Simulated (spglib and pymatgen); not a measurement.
TbPtF7 in P2₁/c

```cif
data_F28Pt4Tb4
_chemical_formula_sum 'Tb4 Pt4 F28'
_space_group_name_H-M_alt 'P21/c'
_space_group_IT_number 14
_space_group_name_Hall '-P 2ybc'
_cell_length_a 8.82234
_cell_length_b 5.44710
_cell_length_c 11.89371
_cell_angle_alpha 90.000
_cell_angle_beta 117.882
_cell_angle_gamma 90.000
loop_
_atom_site_label
_atom_site_type_symbol
_atom_site_symmetry_multiplicity
_atom_site_Wyckoff_symbol
_atom_site_fract_x
_atom_site_fract_y
_atom_site_fract_z
_atom_site_occupancy
Tb1 Tb 4 e 0.18670 0.26080 0.26450 1
Pt1 Pt 4 e 0.27220 0.75730 0.04290 1
F1 F 4 e 0.70560 0.43470 0.08660 1
F2 F 4 e 0.27470 0.45950 0.13370 1
F3 F 4 e 0.25620 0.94250 0.17670 1
F4 F 4 e 0.47940 0.27100 0.35880 1
F5 F 4 e 0.27830 0.43740 0.45950 1
F6 F 4 e 0.02340 0.74350 0.44920 1
F7 F 4 e 0.03520 0.59720 0.23110 1
```

Task: How many optical modes are there at Γ, of which symmetry, and which show in IR and Raman spectra?

Result: Point group 2/m, 36 atoms in the primitive cell, 108 modes. Γ = 27Ag + 27Bg + 27Au + 27Bu. Acoustic: Au + 2Bu. IR active: 26Au + 25Bu. Raman active: 27Ag + 27Bg. Silent: none. (Labels as in phonopy's character tables, standard setting.)

Task: State what symmetry allows for the dielectric, piezoelectric and elastic tensors.

Result: 
| Quantity | Value |
|---|---|
| Point group | 2/m |
| Centre of inversion | yes |
| Chiral (Sohncke) group | no |
| Spontaneous polarisation | forbidden |
| Dielectric tensor | 4 independent; non-zero ε11, ε22, ε33, ε13 |
| Piezoelectric tensor | all zero |
| Elastic tensor | 13 independent; non-zero C11, C12, C13, C15, C22, C23, C25, C33, C35, C44, C46, C55, C66 |

(Cartesian frame: b along y, a along x; Voigt indices.)

Structure: Materials Project mp-1208369, relaxed with DFT. By spglib and pymatgen, symprec 0.01 Å.
